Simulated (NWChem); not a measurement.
```csv
,SMILES,formula,geometry optimised at
A,NC[Si@@H](O)F,CH6FNOSi,B3LYP/6-31G* (spherical d)
B,CO[SiH](N)F,CH6FNOSi,B3LYP/6-31G* (spherical d)
C,C=C[SiH2]C=O,C3H6OSi,B3LYP/6-31G* (spherical d)
D,O1[Si@@H](C)C=C1,C3H6OSi,B3LYP/6-31G* (spherical d)
```

Task: Rank by solvation free energy in water, lowest first, as NWChem gives it at B3LYP/6-31G* with SMD on gas-phase geometries. Flexible species stand in one conformer each, which need not be the lowest.

Result: A (-7.5 kcal/mol), B (-3.2 kcal/mol), D (-0.7 kcal/mol), C (0.5 kcal/mol)
